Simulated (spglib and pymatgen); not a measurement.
```cif
data_Ga3Rh3Zr3
_chemical_formula_sum 'Zr3 Ga3 Rh3'
_space_group_name_H-M_alt 'P-62m'
_space_group_IT_number 189
_space_group_name_Hall 'P -6 -2'
_cell_length_a 7.26886
_cell_length_b 7.26886
_cell_length_c 3.31923
_cell_angle_alpha 90.000
_cell_angle_beta 90.000
_cell_angle_gamma 120.000
loop_
_atom_site_label
_atom_site_type_symbol
_atom_site_symmetry_multiplicity
_atom_site_Wyckoff_symbol
_atom_site_fract_x
_atom_site_fract_y
_atom_site_fract_z
_atom_site_occupancy
Zr1 Zr 3 g 0.60697 0.60697 0.50000 1
Ga1 Ga 3 f 0.27300 0.27300 0.00000 1
Rh1 Rh 2 c 0.33333 0.66667 0.00000 1
Rh2 Rh 1 b 0.00000 0.00000 0.50000 1
```

Task: Decompose the zone-centre vibrations into irreducible representations and say which are IR or Raman active.

Result: Point group -6m2, 9 atoms in the primitive cell, 27 modes. Γ = 2A1' + 2A2' + 7E' + A1'' + 4A2'' + 2E''. Acoustic: E' + A2''. IR active: 6E' + 3A2''. Raman active: 2A1' + 6E' + 2E''. Silent: 2A2' + A1''. (Labels as in phonopy's character tables, standard setting.)

The structure is the DFT-relaxed one (GGA, GGA+U or r2SCAN) of Materials Project entry mp-1078756. Analysis: spglib and pymatgen, 0.01 Å.
